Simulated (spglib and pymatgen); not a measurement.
Space group Pba2 (No. 32); a = 6.0423 Å, b = 11.9561 Å, c = 8.3861 Å, α = β = γ = 90.00°

```tsv
atom	site	symmetry	x	y	z
Zr	4c	1	0.2414	0.1198	0.2458
Zr	4c	1	0.2409	0.1196	0.7478
Pb	4c	1	0.1907	0.3631	0.0114
Pb	4c	1	0.1923	0.3578	0.5107
O	2a	..2	0.0000	0.0000	0.2264
O	4c	1	0.0465	0.2645	0.2484
O	4c	1	0.0334	0.2594	0.7247
O	4c	1	0.2898	0.1241	0.4915
O	2b	..2	0.0000	0.5000	0.2071
O	4c	1	0.2836	0.1495	0.9925
O	2b	..2	0.0000	0.5000	0.7502
O	2a	..2	0.0000	0.0000	0.7507
```

### Question
Treat the ions as point charges Zr +4, Pb +2, O -2: what are the Madelung potentials and the lattice sum per formula unit?

### Answer
Ewald energy -169.02 eV per ZrPbO3 (-16308 kJ/mol). Potentials: Zr (4c at 0.241, 0.120, 0.246) -41.46 V, Zr (4c at 0.241, 0.120, 0.748) -41.62 V, Pb (4c at 0.191, 0.363, 0.011) -19.85 V, Pb (4c at 0.192, 0.358, 0.511) -19.39 V, O (2a at 0.000, 0.000, 0.226) 23.66 V, O (4c at 0.046, 0.264, 0.248) 21.28 V, O (4c at 0.033, 0.259, 0.725) 21.33 V, O (4c at 0.290, 0.124, 0.492) 22.50 V, O (2b at 0.000, 0.500, 0.207) 21.84 V, O (4c at 0.284, 0.149, 0.993) 22.05 V, O (2b at 0.000, 0.500, 0.750) 21.88 V, O (2a at 0.000, 0.000, 0.751) 23.60 V (zero of potential: the cell average). This is the point-charge term alone, without repulsion, polarisation or covalency.

The structure is the DFT-relaxed one (GGA, GGA+U or r2SCAN) of Materials Project entry mp-647557. Analysis: spglib and pymatgen, 0.01 Å.
